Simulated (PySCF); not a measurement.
Gas-phase reaction: SiF2(OH)2 + 2 SiH3F ⇌ c-Si3H6 + 2 F2 + 2 OH

Method: PySCF energies plus ideal-gas RRHO corrections (1 bar). † marks an energy on the PBE0/def2-TZVP geometry and frequencies; other levels use their own. CCSD(T) freezes the core. 6-31G* has spherical d functions here. Open shells (unrestricted): OH (multiplicity 2, electronic degeneracy 4); the rest are closed-shell singlets. Spin-orbit splitting is ignored; it lowers the true energy and changes the entropy of OH. B3LYP is the form with VWN-RPA correlation. No R ln 2 is added for the mirror-image form of SiF2(OH)2. SiF2(OH)2, c-Si3H6: computed as isolated molecules; such fragments, hydroxides, amides, oligomers or adducts are transient or little studied in the gas. CCSD(T) isn't extrapolated to the basis-set limit; its ΔH°(298 K) is 2348.0 kJ in def2-SVP and 2493.5 kJ in def2-TZVPP. The harmonic model lacks anharmonicity and excited electronic states, which grow with temperature; levels with a mode under 35 cm⁻¹ are left out. Internal rotation in SiF2(OH)2 is treated as a harmonic vibration of one conformer, which makes the entropy rough.

ΔH° and ΔS° at 298 K: B3LYP/6-31G* 2366 kJ, 274 J/K; BLYP/def2-TZVP† 2390 kJ, 278 J/K; CCSD(T)/def2-SVP† 2348 kJ, 278 J/K.

Problem. With the heat capacities included, give log10 K (1 bar) at 1000, 1200, 1600, 1800, 2000 K from B3LYP/6-31G*, BLYP/def2-TZVP†, CCSD(T)/def2-SVP†.

Solution. 
```csv
T (K),B3LYP/6-31G*,BLYP/def2-TZVP†,CCSD(T)/def2-SVP†
1000,-108.8,-109.9,-107.7
1200,-88.1,-89.1,-87.2
1600,-62.3,-63.0,-61.6
1800,-53.8,-54.4,-53.1
2000,-46.9,-47.4,-46.3
```
